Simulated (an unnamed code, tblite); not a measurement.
Potential energy curve for NH, triplet.

Levels of theory: GFN2-xTB, 300 K electronic temperature (tblite); MRCISD+Q = unnamed code with FIC MRCISD+Q on CASSCF(6,5)/cc-pVTZ, frozen core.

Energies relative to the lowest point of each curve near equilibrium, in mEh; the last columns give the difference from MRCISD+Q:

```
R / Å  GFN2-xTB  MRCISD+Q  GFN2-xTB − MRCISD+Q
-----  --------  --------  -------------------
0.83       43.5      48.6                 -5.1
0.89       17.3      21.3                 -4.0
0.93        7.5      10.3                 -2.8
0.97        2.1       3.8                 -1.7
0.99        0.7       1.8                 -1.1
1.04        0.0       0.0                  0.0
1.08        1.7       1.0                  0.7
1.15        7.9       6.6                  1.3
1.19       12.6      11.3                  1.4
1.28       25.0      24.0                  1.0
1.41       44.7      44.4                  0.3
1.56       68.1      66.9                  1.2
1.74       94.5      88.9                  5.6
1.89      113.9     102.1                 11.8
2.11      137.4     114.1                 23.3
2.25      149.5     118.3                 31.1
2.54      168.4     122.7                 45.7
2.81          —     124.3                    —
3.14          —     125.0                    —
3.67          —     125.4                    —
4.17          —     125.4                    —
```

GFN2-xTB is furthest from MRCISD+Q at 2.54 (45.7 mEh, above); its mean absolute difference over the points is 8.1 mEh.

A dash means that the run gave no value there, or that the column was ended at a point which the program doubted or which failed a test of continuity chosen for this set; such a test can also cut sound points.
